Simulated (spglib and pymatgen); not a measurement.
**NdFe₃(BO₃)₄: one structure**

A powder of NdFe3(BO3)4 is trigonal.

Simulated powder pattern, Ag Kα, λ = 0.560885 Å (kinematic, ideal powder, no thermal factors, no anomalous dispersion; the 18 strongest lines at most, above 1 %, up to 2θ = 30°):

```tsv
2θ (°)	I/Imax (%)
5.66	22
6.64	19
8.73	74
10.97	25
11.33	100
11.51	11
13.14	17
13.30	25
14.17	12
14.46	13
15.93	17
16.18	24
17.27	12
17.62	11
18.29	32
18.40	22
18.74	11
24.10	12
```

Task: Assign Miller indices and find the cell.

Result: Centring R, a = b = 9.6888 Å, c = 7.7248 Å, α = β = 90.00°, γ = 120.00°. Lines: 5.66° (1 0 -1 1), 6.64° (1 1 -2 0), 8.73° (0 2 -2 1), 10.97° (2 1 -3 1), 11.33° (2 0 -2 2), 11.51° (3 0 -3 0), 13.14° (1 2 -3 2), 13.30° (2 2 -4 0), 14.17° (1 1 -2 3), 14.46° (1 3 -4 1), 15.93° (4 0 -4 1), 16.18° (3 1 -4 2), 17.27° (3 2 -5 1), 17.62° (4 1 -5 0), 18.29° (2 2 -4 3), 18.40° (0 2 -2 4), 18.74° (2 3 -5 2), 24.10° (5 2 -7 0). The structure behind the pattern has space group R32, hexagonal axes (No. 155); the lines alone need not fix it.

Structure: Materials Project mp-18936, relaxed with DFT. Worked out with spglib and pymatgen to 0.01 Å.
